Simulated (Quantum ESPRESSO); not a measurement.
Worked example: dielectric-response calculation of CsBr (Pm-3m, 2 atoms in the cell) in Quantum ESPRESSO.

Method of the run: PBE, GBRV 1.5 ultrasoft (PBE) pseudopotentials (plane waves; Quantum ESPRESSO).

```
CsBr
1.0
    4.26855     0.00000     0.00000
    0.00000     4.26855     0.00000
    0.00000     0.00000     4.26855
Cs Br
1 1
Direct
  0.00000   0.00000   0.00000
  0.50000   0.50000   0.50000
```

Reference input (self-consistent single point, DFT, PBE, plane waves, GBRV 1.5 ultrasoft (PBE) pseudopotentials): ecutwfc = 40 Ry; ecutrho = 200 Ry; occupations = smearing; smearing = fd; degauss = 0.00147 Ry; potentials = {Cs: cs_pbe_v1.uspp.F.UPF, Br: br_pbe_v1.4.uspp.F.UPF}; K_POINTS = automatic 6 6 6 0 0 0; conv_thr = 1e-11 Ry; mixing_beta = 0.3. This run's input differs from it in these lines:

```diff
@@ -13,7 +13,6 @@
     ntyp = 2
-    ecutwfc = 40
-    ecutrho = 200
-    occupations = 'smearing'
-    smearing = 'fd'
-    degauss = 0.00147
+    ecutwfc = 32
+    ecutrho = 160
+    occupations = 'fixed'
+    nbnd = 12
 /
```

Step 2 (ph.x):

```fortran
phonons at the zone centre
&INPUTPH
    prefix = 'pwscf'
    outdir = './tmp/'
    tr2_ph = 1.0d-14
    trans = .false.
    epsil = .true.
    zeu = .true.
/
0.0 0.0 0.0
```

Log, with long lists cut:

Output of step 1:

```
     Self-consistent Calculation

     iteration #  1     ecut=    32.00 Ry     beta= 0.30

---- Real-time Memory Report at c_bands before calling an iterative solver
           101 MiB given to the printing process from OS
            26 MiB allocation reported by mallinfo(arena+hblkhd)
------------------

     Threshold (ethr) on eigenvalues was too large:
     Diagonalizing with lowered threshold

---- Real-time Memory Report at c_bands before calling an iterative solver
           109 MiB given to the printing process from OS
            30 MiB allocation reported by mallinfo(arena+hblkhd)
------------------

   [... lines left out ...]

---- Real-time Memory Report at c_bands before calling an iterative solver
           113 MiB given to the printing process from OS
            36 MiB allocation reported by mallinfo(arena+hblkhd)
------------------

     total energy              =    -110.17081580 Ry
     estimated scf accuracy    <          1.7E-09 Ry

     iteration # 11     ecut=    32.00 Ry     beta= 0.30

---- Real-time Memory Report at c_bands before calling an iterative solver
           113 MiB given to the printing process from OS
            36 MiB allocation reported by mallinfo(arena+hblkhd)
------------------
     End of self-consistent calculation

     highest occupied, lowest unoccupied level (ev):     3.2166    7.7921

!    total energy              =    -110.17081580 Ry
     estimated scf accuracy    <          9.2E-12 Ry

     convergence has been achieved in  11 iterations

     Forces acting on atoms (cartesian axes, Ry/au):

     atom    1 type  1   force =     0.00000000    0.00000000    0.00000000
     atom    2 type  2   force =     0.00000000    0.00000000    0.00000000

     Total force =     0.000000     Total SCF correction =     0.000000

          total   stress  (Ry/bohr**3)                   (kbar)     P=       12.15
   0.00008258   0.00000000   0.00000000           12.15        0.00        0.00
   0.00000000   0.00008258   0.00000000            0.00       12.15        0.00
   0.00000000   0.00000000   0.00008258            0.00        0.00       12.15

   JOB DONE.
```

Output of step 2:

```
     Reading xml data from directory:

     ./tmp/pwscf.save/

     G-vector sticks info
     --------------------
     sticks:   dense  smooth     PW     G-vecs:    dense   smooth      PW
     Sum         829     665    213                17845    12893    2301

     Reading collected, re-writing distributed wavefunctions in ./tmp/

     Number and degeneracy of irreps per q-point
       N         xq(1)         xq(2)         xq(3)   N irreps
       1   0.000000000   0.000000000   0.000000000       2
        3   3

     Calculation of q =    0.0000000   0.0000000   0.0000000

     phonons at the zone centre

     bravais-lattice index     =            0
     lattice parameter (alat)  =       8.0664  a.u.
     unit-cell volume          =     524.8530 (a.u.)^3
     number of atoms/cell      =            2
     number of atomic types    =            2
     kinetic-energy cut-off    =      32.0000  Ry
     charge density cut-off    =     160.0000  Ry
     convergence threshold     =      1.0E-14
     beta                      =       0.7000
     number of iterations used =            4
     Exchange-correlation= PBE
                           (   1   4   3   4   0   0   0)

     crystal axes: (cart. coord. in units of alat)
               a(1) = (  1.0000  0.0000  0.0000 )
               a(2) = (  0.0000  1.0000  0.0000 )
               a(3) = (  0.0000  0.0000  1.0000 )

     reciprocal axes: (cart. coord. in units 2 pi/alat)
               b(1) = (  1.0000  0.0000  0.0000 )
               b(2) = (  0.0000  1.0000  0.0000 )
               b(3) = (  0.0000  0.0000  1.0000 )

     Atoms inside the unit cell:

     Cartesian axes

     site n.  atom      mass           positions (alat units)
        1  Cs    132.9055   tau(    1) = (    0.00000    0.00000    0.00000  )
        2  Br     79.9040   tau(    2) = (    0.50000    0.50000    0.50000  )

     49 Sym.Ops. (with q -> -q+G )

     G cutoff =  263.7052  (  17845 G-vectors)     FFT grid: ( 36, 36, 36)
     number of k points=    20
                       cart. coord. in units 2pi/alat
        k(    1) = (   0.0000000   0.0000000   0.0000000), wk =   0.0092593
        k(    2) = (   0.0000000   0.0000000   0.1666667), wk =   0.0555556
        k(    3) = (   0.0000000   0.0000000   0.3333333), wk =   0.0555556
   [... 17 lines left out ...]

     ./cs_pbe_v1.uspp.F.UPF
     Pseudo is Ultrasoft + core correction, Zval =  9.0
     Using radial grid of  905 points,  6 beta functions with:
     Q(r) pseudized with  6 coefficients,  rinner =    1.500   1.500   1.500
                                                       1.500   1.500

     ./br_pbe_v1.4.uspp.F.UPF
     Pseudo is Ultrasoft + core correction, Zval =  7.0
     Using radial grid of  879 points,  6 beta functions with:
     Q(r) pseudized with  8 coefficients,  rinner =    1.100   1.100   1.100
                                                       1.100   1.100

     Mode symmetry, O_h (m-3m)  point group:

     Electric field:
     Dielectric constant
     Born effective charges as d Force / d E

     Atomic displacements:
     There are    2 irreducible representations

     Representation     1      3 modes -  To be done

     Representation     2      3 modes -  To be done

     Electric Fields Calculation

      iter #   1   av.it.:   6.5
      thresh= 1.000E-02 alpha_mix =  0.700 |ddv_scf|^2 =  2.437E-07

      iter #   2   av.it.:  11.7
      thresh= 4.937E-05 alpha_mix =  0.700 |ddv_scf|^2 =  2.000E-08

   [... 3 blocks of this kind left out ...]

      iter #   6   av.it.:  11.3
      thresh= 8.664E-08 alpha_mix =  0.700 |ddv_scf|^2 =  6.705E-15

     End of electric fields calculation

          Dielectric constant in cartesian axis

          (       3.096528799       0.000000000       0.000000000 )
          (       0.000000000       3.096528799       0.000000000 )
          (       0.000000000       0.000000000       3.096528799 )

          Effective charges (d Force / dE) in cartesian axis without acoustic sum rule applied (asr)

           atom    1  Cs    Mean Z*:        1.32402
      Ex  (        1.32402        0.00000        0.00000 )
      Ey  (        0.00000        1.32402        0.00000 )
      Ez  (        0.00000        0.00000        1.32402 )
           atom    2  Br    Mean Z*:       -1.32659
      Ex  (       -1.32659        0.00000        0.00000 )
      Ey  (        0.00000       -1.32659        0.00000 )
      Ez  (        0.00000        0.00000       -1.32659 )

          Effective charges Sum: Mean:       -0.00257
             -0.00257        0.00000        0.00000
              0.00000       -0.00257        0.00000
              0.00000        0.00000       -0.00257

          Effective charges (d Force / dE) in cartesian axis with asr applied:
           atom    1  Cs    Mean Z*:        1.32530
      E*x (        1.32530        0.00000        0.00000 )
      E*y (        0.00000        1.32530        0.00000 )
      E*z (        0.00000        0.00000        1.32530 )
           atom    2  Br    Mean Z*:       -1.32530
      E*x (       -1.32530        0.00000        0.00000 )
      E*y (        0.00000       -1.32530        0.00000 )
      E*z (        0.00000        0.00000       -1.32530 )
   JOB DONE.
```

The run converged in 11 iterations. 

Summary of the result:
```
Item                                                                                                 Result
----------------------------------------------------------------------------------------  -----------------
Free energy E − TS                                                                            -1498.9503 eV
Top of the valence band (on the code's own zero)                                                    3.22 eV
Gap on the k-point mesh                                                                             4.58 eV
Pressure                                                                                           1.21 GPa
ε∞ at this k-point mesh, which may be far from converged in small-gap cells (xx, yy, zz)   3.10, 3.10, 3.10
Born charges at this mesh (mean of the diagonal, e)                                       Cs 1.33, Br -1.33
```

The starting cell has typed, rounded lattice constants, without a prior relaxation at this level. Its lattice was rescaled by up to half a per cent.
